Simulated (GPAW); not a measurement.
# A GW chain in GPAW: SnH2C (chair-type functionalised monolayer)

How does a plane-wave GW calculation on SnH2C (chair-type functionalised monolayer) run from the first input to the gap?

Calculated with GPAW 26.7.0; LDA and many-body steps on it, plane waves.

**1. The structure**

The cell holds 4 atoms: 1 C, 1 Sn and 2 H. Its edges and angles: a = 3.424 Å, b = 3.424 Å, c = 14.400 Å, α = 90.0°, β = 90.0°, γ = 120.0°. Vacuum lies along c.

The start is a generated structure, not a measured one.

**2. Relaxation**

This step: GPAW 26.7.0; DFT, LDA, plane waves, PAW.

A relaxation at this level of theory: leftover forces would pass straight into the levels.

run.py reads:

```python
import json
import numpy as np
from gpaw.mpi import world
from ase import Atoms
from ase.constraints import FixSymmetry
from ase.filters import FrechetCellFilter
from ase.optimize import BFGS
from gpaw import GPAW, PW, FermiDirac

atoms = Atoms(['C', 'Sn', 'H', 'H'],
    cell=[[3.4242377000, 0.0000000000, 0.0000000000],
      [-1.7121188500, 2.9654768368, 0.0000000000],
      [0.0000000000, 0.0000000000, 14.4000000000]],
    scaled_positions=[[0.3333333333, 0.6666666667, 0.5464884260],
      [0.6666666667, 0.3333333333, 0.4979490740],
      [0.3333333333, 0.6666666667, 0.6186064815],
      [0.6666666667, 0.3333333333, 0.3813935185]],
    pbc=(True, True, False))
atoms.set_constraint(FixSymmetry(atoms))
atoms.calc = GPAW(mode=PW(700),
    xc='LDA',
    kpts={'size': (9, 9, 1), 'gamma': True},
    occupations=FermiDirac(0.02),
    convergence={'density': 1e-5},
    txt='relax.txt')
steps = []
opt = BFGS(FrechetCellFilter(atoms, mask=[1, 1, 0, 0, 0, 1]), logfile='bfgs.log')
opt.attach(lambda: steps.append([atoms.get_potential_energy(), atoms.cell[:], atoms.positions.copy(), atoms.get_forces()]))
converged = opt.run(fmax=0.03, steps=50)
res = {'converged': bool(converged), 'steps': steps, 'cell': atoms.cell[:], 'frac': atoms.get_scaled_positions()}

if world.rank == 0:
    with open('result.json', 'w') as f:
        json.dump(res, f, default=lambda x: x.tolist())
```

Started as:

```bash
$ mpirun -n 4 gpaw python run.py
```

Numbers of over 12 decimals in the logs are rounded to 6 here.

The program printed:

```text
Step     Time          Energy          fmax
BFGS:    0       -20.236913        2.377017
BFGS:    1       -20.313455        0.604645
BFGS:    2       -20.327690        0.536632
[...]
BFGS:    7       -20.381951        0.096453
BFGS:    8       -20.382246        0.023333
```

The job ended after 99 s (4 MPI ranks of Arm Neoverse N1, shared host; peak memory 1.1 GiB; 6.6 min of CPU time).

The steps of the relaxation:

```
step  energy less that of the first step (eV)  largest force (eV/Å)
   1                                   0.0000                2.3770
   2                                  -0.0765                0.5108
   3                                  -0.0908                0.3545
   4                                  -0.1360                0.1845
   5                                  -0.1380                0.1676
   6                                  -0.1407                0.1697
   7                                  -0.1434                0.1757
   8                                  -0.1450                0.0965
   9                                  -0.1453                0.0233
```

The atoms that moved most (Å):

```
atom     dx     dy      dz  length
  H3  0.000  0.000   0.040   0.040
  H4  0.000  0.000  -0.027   0.027
  C1  0.000  0.000  -0.026   0.026
 Sn2  0.000  0.000   0.013   0.013
```

Final coordinates:

```
C Sn H
1.0
     3.52455    0.00000    0.00000
    -1.76228    3.05235    0.00000
     0.00000    0.00000   14.40000
C Sn H
1 1 2
Cartesian
  0.0000 2.0349 7.8432
  1.7623 1.0175 7.1838
  0.0000 2.0349 8.9480
  1.7623 1.0175 5.4649
```

**3. Ground state**

The ground-state density comes first.

run.py reads:

```python
import json
import numpy as np
from gpaw.mpi import world
from ase import Atoms
from gpaw import GPAW, PW, FermiDirac

atoms = Atoms(['C', 'Sn', 'H', 'H'],
    cell=[[3.5245509486, 0.0000000000, 0.0000000000],
      [-1.7622754743, 3.0523506584, 0.0000000000],
      [0.0000000000, 0.0000000000, 14.4000000000]],
    scaled_positions=[[0.3333333333, 0.6666666667, 0.5446699631],
      [0.6666666667, 0.3333333333, 0.4988728238],
      [0.3333333333, 0.6666666667, 0.6213907217],
      [0.6666666667, 0.3333333333, 0.3795062667]],
    pbc=(True, True, False))
calc = GPAW(mode=PW(600),
    xc='LDA',
    kpts={'size': (12, 12, 1), 'gamma': True},
    occupations=FermiDirac(0.001),
    nbands=-8,
    convergence={'density': 1e-6, 'bands': -3},
    maxiter=100,
    txt='gs.txt')
atoms.calc = calc
res = {'energy': atoms.get_potential_energy()}
kpts = calc.get_ibz_k_points()
res['kpts'] = kpts
res['eigenvalues'] = [calc.get_eigenvalues(kpt=k) for k in range(len(kpts))]
res['n_electrons'] = calc.get_number_of_electrons()
calc.write('gs.gpw')

if world.rank == 0:
    with open('result.json', 'w') as f:
        json.dump(res, f, default=lambda x: x.tolist())
```

Started as:

```bash
$ mpirun -n 4 gpaw python run.py
```

The program printed:

```text
__  _  _
 | _ |_)|_||  |
 |__||  | ||/\| - 26.7.0

Input parameters:
  mode=PW(ecut=600.0),
  convergence={'density': 1e-06, 'bands': -3},
  kpts=MonkhorstPack(size=(12, 12, 1), gamma=True),
  maxiter=100,
  nbands=-8,
  occupations=Occupations(name='fermi-dirac', width=0.001, fixmagmom=False),
  xc=XC(name='LDA')
  [... matrices ...]
Diagonalizing LCAO Hamiltonian
Converting LCAO to pw mode

        H
        C
           Sn

           H

Atoms  # Å, Bohr magnetons
|   | symbol |         x |        y |        z |    initial magnetic moments |
| 0 |      C | -0.000000 | 2.034900 | 7.843247 | ( 0.0000,  0.0000,  0.0000) |
| 1 |     Sn |  1.762275 | 1.017450 | 7.183769 | ( 0.0000,  0.0000,  0.0000) |
| 2 |      H | -0.000000 | 2.034900 | 8.948026 | ( 0.0000,  0.0000,  0.0000) |
| 3 |      H |  1.762275 | 1.017450 | 5.464890 | ( 0.0000,  0.0000,  0.0000) |

Unit cell  # Å
| periodic |         x |        y |         z |   lengths |     angles |
|      yes |  3.524551 | 0.000000 |  0.000000 |  3.524551 |  90.000000 |
|      yes | -1.762275 | 3.052351 |  0.000000 |  3.524551 |  90.000000 |
|       no |  0.000000 | 0.000000 | 14.400000 | 14.400000 | 120.000000 |

Number of symmetries: 6
Symmetry operations  # r_c * U_cc + t_c -> r_c
|   | kind |            matrix            |
| 0 |  σ   |  1, 1, 0,  0,-1, 0,  0, 0, 1 |
| 1 |  E   |  1, 0, 0,  0, 1, 0,  0, 0, 1 |
| 2 |  C3  |  0, 1, 0, -1,-1, 0,  0, 0, 1 |
| 3 |  σ   |  0,-1, 0, -1, 0, 0,  0, 0, 1 |
| 4 |  σ   | -1, 0, 0,  1, 1, 0,  0, 0, 1 |
| 5 |  C3  | -1,-1, 0,  1, 0, 0,  0, 0, 1 |

BZ-sampling:
  Number of BZ points: 144
  Number of IBZ points: 19

  Monkhorst-Pack size: [12, 12, 1]
  Monkhorst-Pack shift: [0.041667, 0.041667, 0.0]

K-points  # in reciprocal-cell coordinates
|     |                                coordinates |     weight |
|   0 | ( -0.00000000,  -0.00000000,   0.00000000) | 0.00694444 |
|   1 | (  0.08333333,  -0.00000000,   0.00000000) | 0.04166667 |
|   2 | (  0.16666667,  -0.08333333,   0.00000000) | 0.04166667 |
|   3 | (  0.16666667,  -0.00000000,   0.00000000) | 0.04166667 |
|   4 | (  0.25000000,  -0.08333333,   0.00000000) | 0.08333333 |
|   5 | (  0.25000000,  -0.00000000,   0.00000000) | 0.04166667 |
|   6 | (  0.33333333,  -0.16666667,   0.00000000) | 0.04166667 |
|   7 | (  0.33333333,  -0.08333333,   0.00000000) | 0.08333333 |
|   8 | (  0.33333333,  -0.00000000,   0.00000000) | 0.04166667 |
|   9 | (  0.33333333,   0.33333333,   0.00000000) | 0.01388889 |
| ... |                                            |            |
|  18 | (  0.50000000,   0.50000000,   0.00000000) | 0.02083333 |

Plane wave coefficients: 5193
Cutoff: 600.0 eV

Spin-components: 1 (collinear spins)
Bands:           18
Projectors:      17
Spin-degeneracy: 2
Datatype:        complex128

  Storage: CPU
  Wave functions: 28_054_944 bytes (7_013_736 per core)
  Projectors: 42_082_416 bytes (10_520_604 per core)
  [... matrices ...]
Parallelization:
  kpt:    4
  domain: 1
  band:   1

Density:
  Valence electrons: 20.0
  Components: 1
  Grid points: [20 20 84]
  Charge: 0.0  # |e|

Potential:
  Grid points: [20 20 84]

species:
  C:
    name:    Carbon
    Z:       6.0
    valence: 4
    core:    2
    charge:  0.0  # [|e|]
    compensation charges:
      type: gauss
      rc: 0.20  # [Å]
      lmax: 2
    cutoffs:
      filter: 1.14  # [Å]
      core: 1.14  # [Å]
    projectors
    | kind |    occ | energy [eV] | rcut [Å] |
    |   2s |  2.000 |     -13.639 |    0.635 |
    |   2p |  2.000 |      -5.414 |    0.635 |
    |    s |        |      13.573 |    0.635 |
    |    p |        |      21.797 |    0.635 |
    |    d |        |       0.000 |    0.635 |

    Using partial waves for C as LCAO basis

  Sn:
    name:    Tin
    Z:       50.0
    valence: 14
    core:    36
    charge:  0.0  # [|e|]
    compensation charges:
      type: gauss
      rc: 0.38  # [Å]
      lmax: 2
    cutoffs:
      filter: 2.23  # [Å]
      core: 2.35  # [Å]
    projectors
    | kind |    occ | energy [eV] | rcut [Å] |
    |   5s |  2.000 |     -10.799 |    1.201 |
    |   5p |  2.000 |      -3.869 |    1.270 |
    |   4d | 10.000 |     -25.910 |    1.185 |
    |    s |        |      16.413 |    1.201 |
    |    p |        |      23.342 |    1.270 |
    |    d |        |       1.302 |    1.185 |

    Using partial waves for Sn as LCAO basis

  H:
    name:    Hydrogen
    Z:       1.0
    valence: 1
    core:    0
    charge:  0.0  # [|e|]
    compensation charges:
      type: gauss
      rc: 0.15  # [Å]
      lmax: 2
    cutoffs:
      filter: 0.85  # [Å]
      core: 0.53  # [Å]
    projectors
    | kind |    occ | energy [eV] | rcut [Å] |
    |   1s |  1.000 |      -6.353 |    0.476 |
    |    s |        |      20.858 |    0.476 |
    |    p |        |       0.000 |    0.476 |

    Using partial waves for H as LCAO basis

Reference energy: -168908.647265  # eV

eigensolver:
  PPCG
  Converge bands: -3
  niter=2

density mixing:
  MSR1-Mixer
  Pratt-step length: 0.05
  Maximum mixing coefficient: 0.75
  Old densities: 10
  SVD Regularization: 0.005
  Good broyden scale: 1.0
  Trust region scale: 1.0
  Backstep threshold: 4.0
  History deletion threshold: 6.0
  Fourier metric: weight=20.0, sigma=0.015

occupation numbers:
  Fermi-Dirac:
    width: 0.0010  # eV

poisson solver:
  ecut: 4800.0  # eV

xc functional:
  name: None

Initialization done in: 1.545 s

convergence criteria:
- Maximum integral of absolute [dens]ity change: 1e-06 electrons / valence electron
- Maximum [total energy] change in last 3 cyles: 0.0005 eV / valence electron
- Maximum integral of absolute [eigenst]ate change: 4e-08 eV^2 / valence electron
maximum number of iterations: 100

SCF iterations
|iter     |     time |      energy | eigst |  dens |
|iter:   1|  |  -23.037054 | +1.17 |       |
|iter:   2|  |  -22.402531 | +0.19 | -0.80 |
|iter:   3|  |  -20.428009 | -0.23 | -0.85 |
|iter:   4|  |  -20.381643 | -1.13 | -1.51 |
|iter:   5|  |  -20.375864 | -1.97 | -1.93 |
|iter:   6|  |  -20.375604c| -3.10 | -2.58 |
|iter:   7|  |  -20.375622c| -4.15 | -2.91 |
|iter:   8|  |  -20.375633c| -5.29 | -3.44 |
|iter:   9|  |  -20.375633c| -6.14 | -4.20 |
|iter:  10|  |  -20.375633c| -7.12 | -4.94 |
|iter:  11|  |  -20.375633c| -7.81c| -5.53 |
|iter:  12|  |  -20.375633c| -8.33c| -5.96 |
|iter:  13|  |  -20.375633c| -8.80c| -6.71c|

Converged in 13 steps
SCF loop duration: 11.748 s (0.904 s/step)
Energy contributions relative to reference atoms: (reference = -168908.647265)
  [... matrices ...]
Energy contributions:
  Kinetic:          23.691738
  Coulomb:         -23.298609
  Zero:             -0.060346
  External:          0.000000
  Xc:              -20.708416
  Entropy:          -0.000000
  Spinorbit:         0.000000
  ----------------------------
  Free energy:     -20.375633
  Extrapolated:    -20.375633

dipole moment: (2.391437, -1.380693, 0.109722)  # |e|*Ang

Fermi level: -2.257
Eigenvalues  # (at kpt = [-0.000, -0.000, 0.000])
| band index |      eig [eV] | occ [0-2] |
|          0 |       -22.743 |     2.000 |
|        ... |               |           |
|          2 |       -22.682 |     2.000 |
|          3 |       -22.534 |     2.000 |
|          4 |       -22.534 |     2.000 |
|          5 |       -15.000 |     2.000 |
|          6 |        -9.243 |     2.000 |
|          7 |        -4.678 |     2.000 |
|          8 |        -2.333 |     2.000 |
|          9 |        -2.333 |     2.000 |
|         10 |         0.110 |     0.000 |
|         11 |         1.835 |     0.000 |
|         12 |         2.253 |     0.000 |
|         13 |         3.478 |     0.000 |
|         14 |         4.403 |     0.000 |
|         15 |         4.786 |     0.000 |
|         16 |         4.786 |     0.000 |
|         17 |         5.956 |     0.000 |

Gap: 2.443 eV
Transition (v -> c):
  (s=0, k=0, n=9, [-0.00, -0.00, 0.00]) -> (s=0, k=0, n=10, [-0.00, -0.00, 0.00])
No difference between direct/indirect transitions
vacuum-level: 2.673  # V
# Writing to gs.gpw (mode='')
  [... matrices ...]
```

Run time: 16 s. Hardware: 4 MPI ranks; peak memory 0.8 GiB.

This step gave:

| Quantity | Value |
| --- | --- |
| total energy | -20.38 eV |
| gap | 2.443 eV |
| k of the valence top | 0, 0, 0 |
| k of the conduction bottom | 0, 0, 0 |
| least direct gap | 2.443 eV |

The gap is direct, at Γ.

**4. Bands along the symmetry lines**

The cheap functional maps the bands first; the places of the edges decide which points the dearer methods must see.

run.py reads:

```python
import json
import numpy as np
from gpaw.mpi import world
from gpaw import GPAW

path = [[0.000000, 0.000000, 0.000000],
    [0.062500, 0.000000, 0.000000],
    [0.125000, 0.000000, 0.000000],
    [0.187500, 0.000000, 0.000000],
    [0.250000, 0.000000, 0.000000],
    [0.312500, 0.000000, 0.000000],
    [0.375000, 0.000000, 0.000000],
    [0.437500, 0.000000, 0.000000],
    [0.500000, 0.000000, 0.000000],
    [0.479167, 0.041667, 0.000000],
    [0.458333, 0.083333, 0.000000],
    [0.437500, 0.125000, 0.000000],
    [0.416667, 0.166667, 0.000000],
    [0.395833, 0.208333, 0.000000],
    [0.375000, 0.250000, 0.000000],
    [0.354167, 0.291667, 0.000000],
    [0.333333, 0.333333, 0.000000],
    [0.291667, 0.291667, 0.000000],
    [0.250000, 0.250000, 0.000000],
    [0.208333, 0.208333, 0.000000],
    [0.166667, 0.166667, 0.000000],
    [0.125000, 0.125000, 0.000000],
    [0.083333, 0.083333, 0.000000],
    [0.041667, 0.041667, 0.000000],
    [0.000000, 0.000000, 0.000000]]
calc = GPAW('gs.gpw').fixed_density(kpts=path,
    symmetry='off',
    nbands=20,
    convergence={'bands': 16},
    txt='bands.txt')
res = {}
kpts = calc.get_ibz_k_points()
res['kpts'] = kpts
res['eigenvalues'] = [calc.get_eigenvalues(kpt=k) for k in range(len(kpts))]
res['n_electrons'] = calc.get_number_of_electrons()

if world.rank == 0:
    with open('result.json', 'w') as f:
        json.dump(res, f, default=lambda x: x.tolist())
```

Started as:

```bash
$ mpirun -n 4 gpaw python run.py
```

The program printed:

```text
Diagonalizing LCAO Hamiltonian
Converting LCAO to pw mode
convergence criteria:
- Maximum integral of absolute [eigenst]ate change: 4e-08 eV^2 / valence electron
maximum number of iterations: 100

SCF iterations
|iter     |     time |      energy | eigst |  dens |
|iter:   1|  |             | +1.67 |       |
|iter:   2|  |             | +0.56 |       |
|iter:   3|  |             | -0.22 |       |
[...]
|iter:   9|  |             | -6.44 |       |
|iter:  10|  |             | -7.36 |       |
|iter:  11|  |             | -7.80c|       |
SCF steps: 11
  __  _  _
 | _ |_)|_||  |
 |__||  | ||/\| - 26.7.0

Input parameters:
  mode=PW(ecut=600.0),
  convergence={'bands': 16},
  gpts=array([20, 20, 84]),
  kpts=KPoints(kpts=array([[0.      , 0.      , 0.      ],
         [0.0625  , 0.      , 0.      ],
         [0.125   , 0.      , 0.      ],
         [0.1875  , 0.      , 0.      ],
[...]
[0.479167, 0.041667, 0.      ],
         [0.458333, 0.083333, 0.      ],
[...]
[0.416667, 0.166667, 0.      ],
[...]
[0.25    , 0.25    , 0.      ],
[...]
[0.125   , 0.125   , 0.      ],
         [0.083333, 0.083333, 0.      ],
         [0.041667, 0.041667, 0.      ],
         [0.      , 0.      , 0.      ]])),
  maxiter=100,
  nbands=20,
  occupations=Occupations(name='fermi-dirac', width=0.001, fixmagmom=False),
  parallel={},
  symmetry=Symmetry(point_group=False, time_reversal=False),
  xc=XC(name='LDA')
```

It took 18 s on 4 MPI ranks; peak memory 0.88 GiB.

Numbers from this step:

| Property | Result |
| --- | --- |
| gap | 2.443 eV |
| k of the valence top | 0, 0, 0 |
| k of the conduction bottom | 0, 0, 0 |
| least direct gap | 2.443 eV |

The gap is 2.443 eV, as in the run before at this level.

The electronic bands at the labelled points (eV, zero at the top of the highest filled band):

```
  point  band 7  band 8  band 9  band 10  band 11  band 12  band 13  band 14
      Γ   -6.91   -2.35    0.00     0.00     2.44     4.17     4.59     5.81
halfway   -6.60   -3.06   -2.23    -0.95     3.67     4.79     5.07     6.13
      M   -7.13   -4.49   -2.36    -1.69     3.31     4.76     5.92     7.14
halfway   -7.04   -4.35   -2.87    -2.28     4.17     5.35     6.28     6.46
      K   -6.97   -4.00   -3.96    -2.31     4.59     5.83     5.84     6.89
halfway   -6.56   -3.27   -2.33    -1.65     4.43     4.91     5.25     5.99
      Γ   -6.91   -2.35    0.00     0.00     2.44     4.17     4.59     5.81
```

The electronic bands as a text plot (rows in eV, shown from -8.0 to 6.0 only):

```
    5.7 |+++++++++     ++++++++++   +++++++++++++   +++++++++++++
    5.2 |      +++++++++++      ++++          +++++++++++++++
    4.6 |++++++++++++     ++++++    +++++++++++++++++++++++++++++
    4.0 |++++                    +++                   +++   ++++
    3.4 |    ++++++++++++++++++++                         +++
    2.8 | +++                                                +++
    2.2 |+                                                      +
    1.6 |
    1.1 |
    0.5 |
   -0.1 |******                                              ****
   -0.7 |      ******                                     ******
   -1.3 |    **      *****                             ******
   -1.9 |      ***        *******                ******
   -2.4 |********************************************************
   -3.0 |         ***              ***        ***   ***
   -3.6 |            **               ***  ***   ***
   -4.2 |              **************************
   -4.8 |
   -5.4 |
   -6.0 |
   -6.5 |    *************                    ***************
   -7.1 |****             ********************               ****
   -7.7 |
         Γ                   M           K                      Γ
```

**5. Empty states on the mesh, 9×9×1 mesh, 261 bands**

The sums over transitions need many empty states on a uniform mesh; this step solves for them.

run.py reads:

```python
import json
import numpy as np
from gpaw.mpi import world
from gpaw import GPAW

calc = GPAW('gs.gpw').fixed_density(kpts={'size': (9, 9, 1), 'gamma': True},
    nbands=304,
    convergence={'bands': 261},
    txt='nscf.txt')
calc.write('full.gpw', mode='all')
res = {}
kpts = calc.get_ibz_k_points()
res['kpts'] = kpts
res['eigenvalues'] = [calc.get_eigenvalues(kpt=k) for k in range(len(kpts))]
res['n_electrons'] = calc.get_number_of_electrons()

if world.rank == 0:
    with open('result.json', 'w') as f:
        json.dump(res, f, default=lambda x: x.tolist())
```

Started as:

```bash
$ mpirun -n 4 gpaw python run.py
```

The program printed:

```text
Diagonalizing LCAO Hamiltonian
Converting LCAO to pw mode
convergence criteria:
- Maximum integral of absolute [eigenst]ate change: 4e-08 eV^2 / valence electron
maximum number of iterations: 100

SCF iterations
|iter     |     time |      energy | eigst |  dens |
|iter:   1|  |             | +4.76 |       |
|iter:   2|  |             | +3.56 |       |
|iter:   3|  |             | +2.47 |       |
[...]
|iter:  15|  |             | -6.79 |       |
|iter:  16|  |             | -7.10 |       |
|iter:  17|  |             | -7.45c|       |
SCF steps: 17
  __  _  _
 | _ |_)|_||  |
 |__||  | ||/\| - 26.7.0

Input parameters:
  mode=PW(ecut=600.0),
  convergence={'bands': 261},
  gpts=array([20, 20, 84]),
  kpts=MonkhorstPack(size=(9, 9, 1), gamma=True),
  maxiter=100,
  nbands=304,
  occupations=Occupations(name='fermi-dirac', width=0.001, fixmagmom=False),
  parallel={},
  xc=XC(name='LDA')
# Writing to full.gpw (mode='all')
  [... matrices ...]

timing:  # [seconds]
  Total: 0.179  # ━━━━━━━━━━━━━━━━━━━━━━━━━━━━━━━━━━━━━━━━━━━━━━━━━━━━━━━━━━━
```

It took 5.1 min on 4 MPI ranks; peak memory 1.4 GiB; 20 min of CPU time.

Numbers from this step:

- gap: 2.443 eV
- k of the valence top: 0, 0, 0
- k of the conduction bottom: 0, 0, 0
- least direct gap: 2.443 eV
- k points computed: 12
- lowest point of the top converged band, above the valence top: 76.5662 eV

On this mesh the gap is 2.443 eV.

(Continued in part 2 of 2.)

[Paths, hosts, dates, memory and timing lines, banners, echoed tables and standing remarks are left out of the program output.]

[Logs are printed without paths, hosts, clocks, repeated set-up lines and the standing remarks that a program may print on its own settings, such as how far it seeks lower states.]

[Runs of the session that timed out or met a known fault of the program may be left out.]

[Hosts, paths, dates, database ids (printed as entryN), source tags and the programs' standing remarks are cut or masked in the printed files.]
